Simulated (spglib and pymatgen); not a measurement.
Simulated powder pattern, Cu Kα1, λ = 1.54056 Å (kinematic, ideal powder, no thermal factors, no anomalous dispersion; the 14 strongest lines at most, above 1 %, up to 2θ = 90°):

```json
[
 {"2θ (°)": "31.35", "I/Imax (%)": "100"},
 {"2θ (°)": "33.06", "I/Imax (%)": "71"},
 {"2θ (°)": "33.81", "I/Imax (%)": "61"},
 {"2θ (°)": "37.64", "I/Imax (%)": "26"},
 {"2θ (°)": "40.40", "I/Imax (%)": "29"},
 {"2θ (°)": "46.08", "I/Imax (%)": "20"},
 {"2θ (°)": "51.48", "I/Imax (%)": "20"},
 {"2θ (°)": "57.87", "I/Imax (%)": "29"},
 {"2θ (°)": "60.95", "I/Imax (%)": "13"},
 {"2θ (°)": "61.05", "I/Imax (%)": "25"},
 {"2θ (°)": "64.04", "I/Imax (%)": "15"},
 {"2θ (°)": "73.98", "I/Imax (%)": "8.3"},
 {"2θ (°)": "76.03", "I/Imax (%)": "8.1"},
 {"2θ (°)": "83.36", "I/Imax (%)": "7.3"}
]
```

Task: Which structure gives this pattern?
A) Er6CoTe2, P-62m (No. 189), a = b = 8.2231 Å, c = 3.9192 Å, α = β = 90.00°, γ = 120.00°
B) Ho6CoTe2, P-62m (No. 189), a = b = 8.2714 Å, c = 3.9367 Å, α = β = 90.00°, γ = 120.00°
C) HoTlTe2, R-3m, hexagonal axes (No. 166), a = b = 4.4323 Å, c = 24.4032 Å, α = β = 90.00°, γ = 120.00°
D) Ho6MnTe2, P-62m (No. 189), a = b = 8.2150 Å, c = 4.1404 Å, α = β = 90.00°, γ = 120.00°

Result: B, Ho6CoTe2, P-62m (No. 189), a = b = 8.2714 Å, c = 3.9367 Å, α = β = 90.00°, γ = 120.00°

Other candidates: Er6CoTe2, DFT-relaxed, Materials Project mp-1079725; Ho6MnTe2, DFT-relaxed, Materials Project mp-1079239; HoTlTe2, DFT-relaxed, Materials Project mp-1007663.

Structure: Materials Project mp-976064, relaxed with DFT. (spglib and pymatgen; tolerance 0.01 Å.)
